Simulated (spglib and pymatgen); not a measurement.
## Er$_{3}$Ga$_{9}$Pt$_{2}$ structure problem

```
CELL_PARAMETERS angstrom
     -2.12123     4.87798     6.17833
      2.12123    -4.87798     6.17833
      2.12123     4.87798    -6.17833
ATOMIC_POSITIONS crystal
  Er 0.00000 0.00000 0.00000
  Er 0.30616 0.30616 0.00000
  Er 0.69384 0.69384 0.00000
  Ga 0.50000 0.00000 0.50000
  Ga 0.71362 0.34349 0.37013
  Ga 0.28638 0.65651 0.62987
  Ga 0.97336 0.34349 0.62987
  Ga 0.02664 0.65651 0.37013
  Ga 0.42067 0.13728 0.28339
  Ga 0.57933 0.86272 0.71661
  Ga 0.85389 0.13728 0.71661
  Ga 0.14611 0.86272 0.28339
  Pt 0.69290 0.50000 0.19290
  Pt 0.30710 0.50000 0.80710
```

Question: Give the reciprocal lattice vectors (with 2π) and the volume of the Brillouin zone.

Answer: rows in 1/Å:
```
0.0000  0.6440  0.5085
1.4810  0.0000  0.5085
1.4810  0.6440  0.0000
```

Zone volume 0.9700 Å⁻³.

Question: Reduce the Γ-centred 9×9×9 Monkhorst–Pack mesh by symmetry and time reversal: how many points are left?

Answer: 125 of 729.

Coordinates from mp-1105029 of the Materials Project (computed, not measured). Worked out with spglib and pymatgen to 0.01 Å.
